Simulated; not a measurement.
Band structure of ZrCu5 (P1, 6 atoms in the cell).

```xyz
6
Lattice="0.0000 3.4115 3.4115 3.4115 0.0000 3.4115 3.4115 3.4115 0.0000" Properties=species:S:1:pos:R:3 pbc="T T T"
Zr    -0.0511     0.0286     0.0549
Cu     5.1138     5.0893     5.0876
Cu     4.3506     2.4466     4.2519
Cu     2.5734     2.6489     2.6071
Cu     2.6390     4.2221     4.2340
Cu     4.1378     4.3281     2.5280
```

Level of theory: LDA (PW92), PAW files made with PBE (plane waves).

Settings: basis.ecutwfc = 30.9 Ry; kpoints.mp_grid.grid = 4 4 4; hamiltonian.xc = lda; hamiltonian.pseudopotentials = {kind: paw} (the program's default PAW files); scf.occupations.method = gaussian; scf.occupations.width = 0.0037 Ry; kpoints.band_path.npoints = 8.

The starting cell comes from a database of computed structures (which also holds hypothetical and non-ambient phases and stackings), without a prior relaxation at this level. Its atoms were displaced at random from the sites of space group no. 216. Spin polarisation is off.

Levels in eV from the Fermi level, bands 50 to 57:
| point | 50 | 51 | 52 | 53 | 54 | 55 | 56 | 57 |
|---|---|---|---|---|---|---|---|---|
| Γ | -1.55 | -1.10 | -0.98 | -0.76 | -0.10 | 0.37 | 0.43 | 3.51 |
| X | -2.18 | -2.12 | -1.58 | -0.01 | 0.07 | 0.64 | 1.42 | 1.80 |
| W | -1.99 | -1.94 | -1.74 | -1.40 | 0.63 | 1.31 | 1.42 | 1.79 |
| K | -2.09 | -2.03 | -1.80 | -0.56 | 0.03 | 1.47 | 1.66 | 1.76 |
| L | -2.25 | -1.62 | -0.46 | -0.34 | 0.04 | 1.35 | 1.42 | 1.86 |
| U | -2.13 | -2.04 | -1.76 | -0.54 | -0.05 | 1.47 | 1.67 | 1.87 |

Bands cross the Fermi level along this path, so the cell is metallic at this level.

Keys are those of the program.
